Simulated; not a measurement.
A self-consistent single point of PbTe (I4mm, 2 atoms in the cell) with the unnamed code.

Level of theory: PBE (plane waves, PAW; the unnamed code).

```yaml
crystal:
  lattice:
    - [0.00000, 3.22031, 3.22031]
    - [3.22031, 0.00000, 3.22031]
    - [3.22031, 3.22031, 0.00000]
  atoms:
    - { symbol: Te, position: [0.50776, 0.50776, 0.49224] }
    - { symbol: Pb, position: [0.00000, 0.00000, 0.00000] }
```

Reference input (self-consistent single point, DFT, PBE, plane waves, default PAW files): basis.ecutwfc = 30.9 Ry; kpoints.mp_grid.grid = 7 7 7; hamiltonian.xc = pbe; hamiltonian.pseudopotentials = {kind: paw} (the program's default PAW files); scf.occupations.method = fermi_dirac; scf.occupations.width = 0.0037 Ry. This run's input differs from it in these lines:

Input for the unnamed code:
```diff
@@ -12,3 +12,3 @@
 kpoints:
-  mp_grid: { grid: [7, 7, 7] }
+  mp_grid: { grid: [12, 12, 12] }
 hamiltonian:
```

The program printed (abridged):

```
SCF iter   1: F=—  HF=-18887.155490 eV  |F-HF|=—  |Δ(HF+E_count)|=         —  Δρ=5.31e-4  dr2=1.93e-4  ethr=1.77e-3  ⟨swp⟩=6.6  Hψ=16299  notcnv=0
all-band conjugate gradients solve this SCF's bands
preconditioner: auto → none
SCF iter   2: F=—  HF=-18887.153607 eV  |F-HF|=—  |Δ(HF+E_count)|=   1.88e-3  Δρ=3.82e-4  dr2=8.19e-5  ethr=6.44e-7  ⟨swp⟩=3.1  Hψ=8309  notcnv=0
SCF iter   3: F=—  HF=-18887.153604 eV  |F-HF|=—  |Δ(HF+E_count)|=   3.06e-6  Δρ=1.88e-4  dr2=1.44e-5  ethr=2.73e-7  ⟨swp⟩=2.0  Hψ=4348  notcnv=0
SCF iter   4: F=—  HF=-18887.153630 eV  |F-HF|=—  |Δ(HF+E_count)|=   2.57e-5  Δρ=6.52e-5  dr2=3.15e-6  ethr=4.81e-8  ⟨swp⟩=2.0  Hψ=5543  notcnv=0
SCF iter   5: F=—  HF=-18887.153628 eV  |F-HF|=—  |Δ(HF+E_count)|=   1.65e-6  Δρ=2.98e-5  dr2=6.95e-7  ethr=1.05e-8  ⟨swp⟩=2.0  Hψ=5525  notcnv=0
SCF iter   6: F=-18887.153628 eV  HF=-18887.153628 eV  |F-HF|=7.18e-8  |Δ(HF+E_count)|=   1.82e-7  Δρ=9.01e-6  dr2=6.29e-8  ethr=3.33e-10  ⟨swp⟩=4.8  Hψ=16819  notcnv=0
SCF 1 converged in 6 iterations: F = -18887.153628 eV  dr2 = 6.29e-8
Free energy (F): -18887.153628 eV
Internal energy: -18887.153624 eV  (E = F + TS)
E sigma→0 (E₀):  -18887.153626 eV
Entropy (-TS):   -0.000004 eV (-0.002 meV/atom)
Fermi energy:    9.232893 eV
--- Forces (eV/Å), atoms counted from 1 ---
  atom   1  Te     0.00000000     0.00000000    -0.04108092
  atom   2  Pb     0.00000000     0.00000000     0.04103091
--- Stress (GPa, compression-positive) ---
        2.611177       0.000000       0.000000
        0.000000       2.611177       0.000000
        0.000000       0.000000       2.710722
  P = ⅓ Tr σ = 2.6444 GPa (26.444 kbar)
  The stress holds the Pulay correction. Without it, at fixed plane waves, as pw.x and ABINIT print it: P = 2.6217 GPa
```

The run converged in 6 iterations. Against the reference run the free energy is nearly the same (within 1 meV/atom), the pressure hardly changes (2.63 to 2.64 GPa), the largest force goes from 0.036 to 0.041 eV/Å and the gap on the mesh goes from 1.003 to 0.724 eV.

The starting cell has typed, rounded lattice constants, without a prior relaxation at this level. Its lattice was rescaled by up to half a per cent. One atom was moved a little off its site on purpose. Spin-orbit coupling is off. The unnamed code's pressure includes its estimate of the finite-basis (Pulay) stress.
